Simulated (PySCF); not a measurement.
Gas-phase reaction: 3 HBr + BHCl₂ + 2 Cl ⇌ BBr₃ + 4 HCl

Computed with PySCF (xtb for GFN2) and rigid-rotor harmonic-oscillator thermochemistry at 1 bar. † marks an energy on the PBE0/def2-TZVP geometry and frequencies; other levels use their own. Open shells (unrestricted): Cl (multiplicity 2, electronic degeneracy 6); the rest are closed-shell singlets. GFN2 has no spin-polarisation term. Spin-orbit splitting is ignored; it lowers the true energy and changes the entropy of Cl. Br: all electrons, no relativistic terms. The harmonic model lacks anharmonicity and excited electronic states, which grow with temperature; levels with a mode under 35 cm⁻¹ are left out.

ΔH° and ΔS° at 298 K: BLYP/def2-TZVP† -415 kJ, -129 J/K; GFN2-xTB -390 kJ, -127 J/K; HF/def2-TZVP† -274 kJ, -129 J/K; M06-2X/def2-TZVP† -449 kJ, -129 J/K.

**Question.** With the heat capacities included, give log10 K (1 bar) at 600, 800, 1000, 1200, 2500 K from BLYP/def2-TZVP†, GFN2-xTB, HF/def2-TZVP†, M06-2X/def2-TZVP†.

**Answer.** 
| T (K) | BLYP/def2-TZVP† | GFN2-xTB | HF/def2-TZVP† | M06-2X/def2-TZVP† |
|---|---|---|---|---|
| 600 | 29.5 | 27.4 | 17.1 | 32.4 |
| 800 | 20.4 | 18.9 | 11.2 | 22.6 |
| 1000 | 15.0 | 13.8 | 7.6 | 16.8 |
| 1200 | 11.4 | 10.4 | 5.2 | 12.9 |
| 2500 | 1.9 | 1.5 | -1.1 | 2.6 |
